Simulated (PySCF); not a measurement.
Gas-phase reaction: 2 C₃H₈ + 2 C₃H₄ (cyclic) → 3 C₄H₈ (cyclic)

Energies from PySCF, thermal terms from the rigid-rotor harmonic-oscillator model, ideal gas at 1 bar. Table values come from the NASA 1993 polynomials. † marks an energy on the PBE0/def2-TZVP geometry and frequencies; other levels use their own. MP2 freezes the core. All species are closed-shell singlets. B3LYP is the form with VWN-RPA correlation. MP2 isn't extrapolated to the basis-set limit; its ΔH°(298 K) is -288.2 kJ in def2-SVP and -290.9 kJ in def2-TZVPP. The harmonic model lacks anharmonicity and excited electronic states, which grow with temperature; levels with a mode under 35 cm⁻¹ are left out. Internal rotation in C₃H₈ is treated as a harmonic vibration of one conformer, which makes the entropy rough. The table's entry may be an old estimate for C₃H₄ (cyclic), C₄H₈ (cyclic) (not checked at source).

```
level              ΔH°(298 K), kJ  minus table  ΔG°(1600 K), kJ
-----------------  --------------  -----------  ---------------
table                      -259.6            -            136.8
B3LYP/def2-TZVP†           -233.3         26.3            152.8
BLYP/def2-TZVP†            -199.8         59.8            186.3
M06-2X/def2-TZVP†          -251.2          8.4            134.9
MP2/def2-TZVPP†            -290.9        -31.3             95.2
PBE0/def2-TZVP             -295.2        -35.6             90.9
```
